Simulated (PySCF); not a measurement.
Breaking a bond: NaH, singlet.

RKS-BLYP = restricted BLYP/cc-pVTZ run with PySCF; UCCSD(T) = PySCF with CCSD(T) on UHF/cc-pVTZ, 1 core orbital frozen.

Energies relative to the lowest point of each curve near equilibrium, in kJ/mol:

```csv
R / Å,RKS-BLYP
1.52,48.1
1.69,11.5
1.76,4.6
2.01,2.7
2.06,5.1
2.22,16.8
2.56,50.8
2.86,82.5
3.12,108.0
3.44,135.3
5.69,225.2
7.61,241.6
```

Task: Estimate the UCCSD(T) values at these points.

Result: 1.52: 48.1; 1.69: 12.4; 1.76: 5.4; 2.01: 1.5; 2.06: 3.6; 2.22: 14.3; 2.56: 49.1; 2.86: 82.6; 3.12: 108.9; 3.44: 135.6; 5.69: 182.5; 7.61: 182.8 (kJ/mol).

At the longest distance RKS-BLYP leaves fractional charges on the fragments, a sign of delocalisation error or of the restricted form. The restricted form behind RKS-BLYP keeps the bonding electrons paired and can't separate into open-shell fragments. The unrestricted determinant behind UCCSD(T) is spin-contaminated at 2.36 to 7.61 Å (<S²> up to 1.0, against 0.00 for a pure singlet).
